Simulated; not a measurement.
# Lattice dynamics of (ScN)2(CdO)2 [001] superlattice, started as rocksalt type

Aim: the vibrations of (ScN)2(CdO)2 [001] superlattice, started as rocksalt type, their spectra, and whether the structure is stable.

Main program and level: unnamed code; DFT PBE, scalar-relativistic, plane waves, PAW.

The structure was built from a prototype and need not be the compound's stable phase.

**1. The structure**

The structure is tetragonal, space group P4/nmm (No. 129). Conventional cell: a = 3.249 Å, b = 3.249 Å, c = 9.190 Å, α = 90.00°, β = 90.00°, γ = 90.00°. Nearest to Cd lie 5 O at 2.30 Å and 1 N at 2.30 Å. Nearest to N lie 1 Cd at 2.30 Å and 5 Sc at 2.30 Å. Nearest to O lie 5 Cd at 2.30 Å and 1 Sc at 2.30 Å. Nearest to Sc lie 1 O at 2.30 Å and 5 N at 2.30 Å. Farther neighbours and most contacts between anions are not listed.

**2. Coarse relaxation**

A rough relaxation comes first, because large forces or stress need no tight tolerances yet.

Input file input.yaml:

```yaml
crystal:
  lattice:
    - [2.2975, 2.2975, 0.0]
    - [-2.2975, 2.2975, 0.0]
    - [0.0, 0.0, 9.19]
  atoms:
    - { symbol: Cd, position: [0.0, 0.0, 0.5] }
    - { symbol: Cd, position: [0.5, 0.5, 0.75] }
    - { symbol: "N", position: [0.5, 0.5, 0.0] }
    - { symbol: "N", position: [0.0, 0.0, 0.25] }
    - { symbol: O, position: [0.5, 0.5, 0.5] }
    - { symbol: O, position: [0.0, 0.0, 0.75] }
    - { symbol: Sc, position: [0.0, 0.0, 0.0] }
    - { symbol: Sc, position: [0.5, 0.5, 0.25] }
kpoints:
  mp_grid: { grid: [6, 6, 2] }
hamiltonian:
  xc: pbe
scf:
  occupations: { method: gaussian, width: 0.1 }
output:
  forces: true
  stress: true
  eigenvalues: true
relax:
  adjacent_minimum: "off"
  f_tol: 0.05
  max_steps: 80
  cell: { stress_tol: 0.5 }
```

On the command line:

```console
$ dft run input.yaml --threads 4 --pin off --max-ram 14336MiB --backend cpu --events-out ev --progress --plain --runs-dir out
```

Numbers of over 12 decimals in the logs are rounded to 6 here.

The program printed:

```text
The last accepted step is kept in <dir> (removed where the run ends without a failure and the disk answers)
Engine: dft, aarch64-unknown-linux-gnu
Pseudopotentials: kind: paw
Pseudopotential: Cd, paw, valence charge 20, recommended cutoff 420 eV (normal), Cd.paw
Pseudopotential: N, paw, valence charge 5, recommended cutoff 420 eV (normal), N.paw
[...]
- [-2.326716, 2.326716, 0.0]
    - [0.0, 0.0, 9.218035]
  atoms:
    - { symbol: Cd, position: [0, 0, 0.494336] }
    - { symbol: Cd, position: [0.500000, 0.500000, 0.755664] }
    - { symbol: N, position: [0.500000, 0.500000, 0.011714] }
    - { symbol: N, position: [0, 0, 0.238286] }
    - { symbol: O, position: [0.500000, 0.500000, 0.491878] }
    - { symbol: O, position: [0, 0, 0.758122] }
    - { symbol: Sc, position: [0, 0, 0.00524684] }
    - { symbol: Sc, position: [0.500000, 0.500000, 0.244753] }
[key lines of the parts left out:]
SCF converged after 6 iterations
Free energy (F): -22689.821580 eV
Fermi energy:    12.938508 eV
P = ⅓ Tr σ = 0.1365 GPa (1.365 kbar)
```

The job ended after 7.7 s (4 threads of Arm Neoverse V2, shared host; peak memory 0.49 GiB; 28 s of CPU time).

The steps of the relaxation:

```csv
step,energy less that of the first step (eV),largest force component (eV/Å),pressure (GPa),volume (Å³)
1,0.0000,1.2330,4.42,97.02
2,-0.1399,0.9713,-0.98,99.98
3,-0.2268,0.0697,0.07,99.72
4,-0.2279,0.0219,0.00,99.81
5*,-0.2369,0.0220,0.14,99.81
```

Relaxation steps marked * repeat the geometry before them on a plane-wave basis chosen anew for their cell, so energy and pressure can jump there.

Forces are held to the 16 operations that the run works with; a distortion that breaks them can't arise in this run.

```csv
"conventional cell, symmetrised",before,after,change
a (Å),3.249,3.290,+1.3 %
b (Å),3.249,3.290,+1.3 %
c (Å),9.190,9.218,+0.3 %
volume (Å³/atom),12.13,12.48,+2.9 %
```

The atoms that moved most (Å, as changes of fractional coordinates times the final cell):

```csv
atom,dx,dy,dz,length
N4,0.000,0.000,-0.108,0.108
N3,0.000,0.000,0.108,0.108
O6,0.000,0.000,0.075,0.075
O5,0.000,0.000,-0.075,0.075
Cd2,0.000,0.000,0.052,0.052
Cd1,0.000,0.000,-0.052,0.052
Sc8,0.000,0.000,-0.048,0.048
Sc7,0.000,0.000,0.048,0.048
```

Final coordinates:

```
Cd N O Sc
1.0
     2.32672    2.32672    0.00000
    -2.32672    2.32672    0.00000
     0.00000    0.00000    9.21804
Cd N O Sc
2 2 2 2
Direct
  0.00000 0.00000 0.49434
  0.50000 0.50000 0.75566
  0.50000 0.50000 0.01171
  0.00000 0.00000 0.23829
  0.50000 0.50000 0.49188
  0.00000 0.00000 0.75812
  0.00000 0.00000 0.00525
  0.50000 0.50000 0.24475
```

A gap read on the k-mesh alone can miss the band edges.

Numbers from this step:

| Item | Value |
| --- | --- |
| pressure | 0.1365 GPa |
| volume per atom | 12.48 Å³ |
| gap on the k-mesh | 0.5009 eV |
| direct gap on mesh | 0.5141 eV |

In this step the volume went from 12.13 to 12.48 Å³/atom.

**3. Relaxation**

Harmonic phonons are second derivatives at a point where the forces vanish, and they are wanted at zero stress, so atoms and cell are relaxed first.

Input file input.yaml:

```yaml
crystal:
  lattice:
    - [2.3267160406, 2.3267160406, 0.0]
    - [-2.3267160406, 2.3267160406, 0.0]
    - [0.0, 0.0, 9.2180351703]
  atoms:
    - { symbol: Cd, position: [0.0, 0.0, 0.4943358737] }
    - { symbol: Cd, position: [0.5, 0.5, 0.7556641263] }
    - { symbol: "N", position: [0.5, 0.5, 0.0117137677] }
    - { symbol: "N", position: [0.0, 0.0, 0.2382862323] }
    - { symbol: O, position: [0.5, 0.5, 0.4918780056] }
    - { symbol: O, position: [0.0, 0.0, 0.7581219944] }
    - { symbol: Sc, position: [0.0, 0.0, 0.0052468406] }
    - { symbol: Sc, position: [0.5, 0.5, 0.2447531594] }
kpoints:
  mp_grid: { grid: [10, 10, 4] }
hamiltonian:
  xc: pbe
scf:
  occupations: { method: gaussian, width: 0.02 }
output:
  forces: true
  stress: true
  eigenvalues: true
relax:
  adjacent_minimum: "off"
  f_tol: 0.005
  max_steps: 80
  cell: { stress_tol: 0.05 }
```

The program printed:

```text
[...]
Crystal: 8 atoms, lattice volume = 99.806 Å³
Basis set: ecut = 420 eV, 1975 PW (Γ), exchange–correlation on 48×48×128 points (8 copies of the dense FFT grid, shifted against one another)
Bands: 51, of which v1, the nominal top of the filled ones, is band 42 counted from 1 (41 counted from 0)
Symmetry: 16 space group operations
[...]
k-points: 63 of 400
[...]
- [2.323728, 2.323728, 0]
    - [-2.323728, 2.323728, 0]
    - [0, 0, 9.252428]
  atoms:
    - { symbol: Cd, position: [0, 0, 0.493912] }
    - { symbol: Cd, position: [0.5, 0.5, 0.756088] }
    - { symbol: N, position: [0.5, 0.5, 0.011936] }
    - { symbol: N, position: [0, 0, 0.238064] }
    - { symbol: O, position: [0.5, 0.5, 0.491196] }
    - { symbol: O, position: [0, 0, 0.758804] }
    - { symbol: Sc, position: [0, 0, 0.00547913] }
    - { symbol: Sc, position: [0.5, 0.5, 0.244521] }
[key lines of the parts left out:]
SCF converged after 9 iterations
Free energy (F): -22689.830644 eV
Fermi energy:    12.893712 eV
P = ⅓ Tr σ = 0.0011 GPa (0.011 kbar)
```

It took 25 s on 4 threads; peak memory 0.62 GiB; 94 s of CPU time.

The steps of the relaxation:

```csv
step,energy less that of the first step (eV),largest force component (eV/Å),pressure (GPa),volume (Å³)
1,0.0000,0.0262,0.13,99.81
2,-0.0002,0.0149,-0.05,99.93
3,-0.0005,0.0116,0.00,99.92
4,-0.0005,0.0063,0.00,99.91
5,-0.0005,0.0017,0.00,99.92
6*,-0.0009,0.0018,0.00,99.92
```

Relaxation steps marked * repeat the geometry before them on a plane-wave basis chosen anew for their cell, so energy and pressure can jump there.

The run keeps the 16 symmetry operations that it works with, so distortions that break them were not tested.

```csv
"conventional cell, symmetrised",before,after,change
a (Å),3.290,3.286,-0.1 %
b (Å),3.290,3.286,-0.1 %
c (Å),9.218,9.252,+0.4 %
volume (Å³/atom),12.48,12.49,+0.1 %
```

Numbers from this step:

| Quantity | Value |
| --- | --- |
| pressure | 0.001077 GPa |
| gap on the k-mesh | 0.4547 eV |
| volume per atom | 12.49 Å³ |
| direct gap on mesh | 0.4668 eV |

In this step the volume went from 12.48 to 12.49 Å³/atom.

**4. Relaxing to small forces for the phonons**

Phonons need a cell at rest on their own settings, so the relaxation is repeated with tight tolerances on forces and stress on the k mesh and occupations of the first response run.

Input file input.yaml:

```yaml
crystal:
  lattice:
    - [2.3237278512, 2.3237278512, 0.0]
    - [-2.3237278512, 2.3237278512, 0.0]
    - [0.0, 0.0, 9.2524281299]
  atoms:
    - { symbol: Cd, position: [0.0, 0.0, 0.4939119866] }
    - { symbol: Cd, position: [0.5, 0.5, 0.7560880134] }
    - { symbol: "N", position: [0.5, 0.5, 0.0119364745] }
    - { symbol: "N", position: [0.0, 0.0, 0.2380635255] }
    - { symbol: O, position: [0.5, 0.5, 0.4911959195] }
    - { symbol: O, position: [0.0, 0.0, 0.7588040805] }
    - { symbol: Sc, position: [0.0, 0.0, 0.0054791345] }
    - { symbol: Sc, position: [0.5, 0.5, 0.2445208655] }
kpoints:
  mp_grid: { grid: [12, 12, 4] }
hamiltonian:
  xc: pbe
scf:
  occupations: { method: fixed }
output:
  forces: true
  stress: true
  eigenvalues: true
relax:
  adjacent_minimum: "off"
  f_tol: 0.001
  max_steps: 60
  cell: { stress_tol: 0.01 }
```

The program printed:

```text
[...]
Crystal: 8 atoms, lattice volume = 99.921 Å³
Basis set: ecut = 420 eV, 1975 PW (Γ), exchange–correlation on 48×48×128 points (8 copies of the dense FFT grid, shifted against one another)
Bands: 51, of which v1, the nominal top of the filled ones, is band 42 counted from 1 (41 counted from 0)
Symmetry: 16 space group operations
[...]
k-points: 84 of 576
[...]
- [2.323448, 2.323448, 0.0]
    - [-2.323448, 2.323448, 0.0]
    - [0.0, 0.0, 9.254851]
  atoms:
    - { symbol: Cd, position: [0, 0, 0.493902] }
    - { symbol: Cd, position: [0.5, 0.5, 0.756098] }
    - { symbol: N, position: [0.5, 0.5, 0.011960] }
    - { symbol: N, position: [0, 0, 0.238040] }
    - { symbol: O, position: [0.5, 0.5, 0.491172] }
    - { symbol: O, position: [0, 0, 0.758828] }
    - { symbol: Sc, position: [0, 0, 0.00550307] }
    - { symbol: Sc, position: [0.5, 0.5, 0.244497] }
[key lines of the parts left out:]
SCF converged after 7 iterations
Free energy (F): -22689.830793 eV
Fermi energy:    12.666244 eV
P = ⅓ Tr σ = 0.0009 GPa (0.009 kbar)
```

Elapsed: 36 s, on 4 threads; peak memory 0.67 GiB; 2.3 min of CPU time.

Little changed from the start: no atom moved by 0.005 Å and no cell edge by 0.1 %.

This step gave:

| Item | Value |
| --- | --- |
| pressure | 9.36e-4 GPa |
| gap on the k-mesh | 0.4517 eV |
| direct gap on mesh | 0.4637 eV |

The largest force component left is 0.11 meV/Å and the pressure is 0.001 GPa, within the tolerances set. The cell now holds 12.49 Å³/atom.

(Part 1 of 2 ends here.)

[Logs are printed without paths, hosts, clocks, repeated set-up lines and the standing remarks that a program may print on its own settings, such as how far it seeks lower states.]

[Hosts, paths, dates, database ids (printed as entryN), source tags and the programs' standing remarks are cut or masked in the printed files.]
